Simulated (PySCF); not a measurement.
These are PySCF with PBE-D3(BJ)/def2-TZVPD // CAM-B3LYP-D3(BJ)/def2-TZVPD values and carry that method's errors. Isolated molecules, 0 K electronic values unless said otherwise. One relaxed conformer stands for a flexible species; it need not be the lowest. 

Reference species (SMILES): `CC(C)[SiH2][O-]` (C–C–Si–O torsion 62°) (charge -1, multiplicity 1).

```yaml
HOMO: -0.10 eV
```

Changed species: `[O-][SiH2]C(O)=O` (Si–C–O–H torsion 180°, O–C–Si–O torsion -179°) (X = carboxy, proton removed; the reference has X = isopropyl, proton removed).

Problem. Give the shifts of the HOMO.

Solution. the HOMO falls by 0.37 eV, to -0.47 eV.
